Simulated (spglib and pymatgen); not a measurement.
HfTiW$_{4}$: cubic, a = 7.5616 Å, b = 7.5616 Å, c = 7.5616 Å, α = 90.00°, β = 90.00°, γ = 90.00°.

Task: Give the spacings of the planes (103) and (-1 0 2) and the angle between them.

Result: d(103) = 2.391 Å, d(-1 0 2) = 3.382 Å, angle between normals 45.0°; both lie in the zone [0 -1 0].

Task: Compute d for (-2 2 3) and (323) and their interplanar angle.

Result: d(-2 2 3) = 1.834 Å, d(323) = 1.612 Å, angle between normals 68.8°; both lie in the zone [0 3 -2].

Task: Compute d for (100) and (-1 2 2) and their interplanar angle.

Result: d(100) = 7.562 Å, d(-1 2 2) = 2.521 Å, angle between normals 109.5°; both lie in the zone [0 -1 1].

The structure is the DFT-relaxed one (GGA, GGA+U or r2SCAN) of Materials Project entry mp-1224182. Analysis: spglib and pymatgen, 0.01 Å.
